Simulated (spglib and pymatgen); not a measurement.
Space group I4₁md (No. 109); a = b = 4.1622 Å, c = 14.3988 Å, α = β = γ = 90.00°

```csv
atom,site,symmetry,x,y,z
Sm,4a,2mm.,0.0000,0.0000,0.2523
Si,4a,2mm.,0.0000,0.0000,0.8325
Pt,4a,2mm.,0.0000,0.0000,0.6651
```

The cell is strained by -2 % along [111]; perpendicular directions and fractional coordinates are kept.

Which space group has the crystal after this change?

Monoclinic, point group m (order 2, from 8), Pearson symbol mS12. Sites in one of the equivalent settings:

Space group Cc (No. 9); a = 5.8695 Å, b = 5.8862 Å, c = 7.6222 Å, α = γ = 90.00°, β = 111.83°

| atom | site | symmetry | x | y | z |
|---|---|---|---|---|---|
| Sm | 4a | 1 | 0.1273 | 0.1250 | 0.5046 |
| Si | 4a | 1 | 0.2075 | 0.3750 | 0.1651 |
| Pt | 4a | 1 | 0.0401 | 0.6250 | 0.3303 |

Structure: Materials Project mp-1077109, relaxed with DFT. Analysis: spglib and pymatgen, 0.01 Å.
